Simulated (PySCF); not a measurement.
Gas-phase reaction: 2 SiBr₂ + 3 F → SiBr₄ + SiF₃

Method: PySCF energies (xtb for GFN2) plus ideal-gas RRHO corrections (1 bar). 'Table' is the NASA 1993 thermochemical table (part measured, part estimated). After a fit of one offset per element over all species, the range-separated, M06-2X, PBE0/def2-QZVP and CCSD(T)/def2-TZVPP enthalpies, where run, lie to one side of the table for SiF₃ (+99 kJ/mol): a fault of the table's entry, another state or a shared error of the levels is possible; this was not checked at source. † marks an energy on the PBE0/def2-TZVP geometry and frequencies; other levels use their own. MP2 freezes the core. 6-31G* has spherical d functions here. Open shells (unrestricted): F (multiplicity 2, electronic degeneracy 6), SiF₃ (multiplicity 2); the rest are closed-shell singlets. GFN2 has no spin-polarisation term. Spin-orbit splitting is ignored; it lowers the true energy and changes the entropy of F. B3LYP is the form with VWN-RPA correlation. Br: all electrons, no relativistic terms. MP2 isn't extrapolated to the basis-set limit; its ΔH°(298 K) is -1494.4 kJ in def2-SVP and -1630.5 kJ in def2-TZVPP. The harmonic model lacks anharmonicity and excited electronic states, which grow with temperature; levels with a mode under 35 cm⁻¹ are left out. Soft modes under 120 cm⁻¹ make the harmonic entropy rough for SiBr₄. The table's entry may be an old estimate for SiBr₂, SiBr₄, SiF₃ (not checked at source).

ΔH° and ΔS° at 298 K: table -1634 kJ, -425 J/K; B3LYP/6-31G* -1432 kJ, -430 J/K; GFN2-xTB -1303 kJ, -417 J/K; HF/6-31G* -1127 kJ, -435 J/K; M06-2X/def2-TZVP† -1530 kJ, -430 J/K; MP2/def2-TZVPP† -1631 kJ, -430 J/K.

Q: With the heat capacities included, give log10 K at 800, 1000, 1400, 2000, 2500 K for each.

A: 
```csv
T (K),table,B3LYP/6-31G*,GFN2-xTB,HF/6-31G*,M06-2X/def2-TZVP†,MP2/def2-TZVPP†
800,84.3,70.9,63.2,50.8,77.4,83.9
1000,63.0,52.3,46.2,36.0,57.4,62.6
1400,38.6,30.9,26.8,19.2,34.6,38.3
2000,20.4,15.0,12.4,6.7,17.6,20.2
2500,11.9,7.6,5.6,0.9,9.7,11.7
```
Ten kJ in ΔG° is worth 0.65 decades in K at 800 K and 0.21 at 2500 K. Holding ΔH° and ΔS° at their 298 K values would give 12.0 (table), 7.4 (B3LYP/6-31G*), 5.4 (GFN2-xTB) at 2500 K.
